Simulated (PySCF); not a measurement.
Gas-phase reaction: GaOH + NH3 ⇌ GaNH2 + O + 2 H

Computed with PySCF (xtb for GFN2) and rigid-rotor harmonic-oscillator thermochemistry at 1 bar. † marks an energy on the PBE0/def2-TZVP geometry and frequencies; other levels use their own. Open shells (unrestricted): O (multiplicity 3), H (multiplicity 2); the rest are closed-shell singlets. GFN2 has no spin-polarisation term. Spin-orbit splitting is ignored; it lowers the true energy and changes the entropy of O. Ga: all electrons, no relativistic terms. GaOH, GaNH2: computed as isolated molecules; such fragments, hydroxides, amides, oligomers or adducts are transient or little studied in the gas. Warning, point group unlike the PBE0 one: GaOH (GFN2-xTB).

GFN2-xTB gives ΔH°(298 K) = 1450 kJ.

**Question.** What do HF/def2-TZVP†, ωB97X-V/def2-TZVP†, LDA/def2-TZVP† give?

**Answer.** HF/def2-TZVP†: 647 kJ; ωB97X-V/def2-TZVP†: 958 kJ; LDA/def2-TZVP†: 1104 kJ. For scale, ΔH°(298 K) is 1450 kJ at this level, 963 kJ at ωB97M-V/def2-TZVP†, and runs from 612 to 1450 kJ over the 19 levels computed († marks an energy on the PBE0/def2-TZVP geometry).
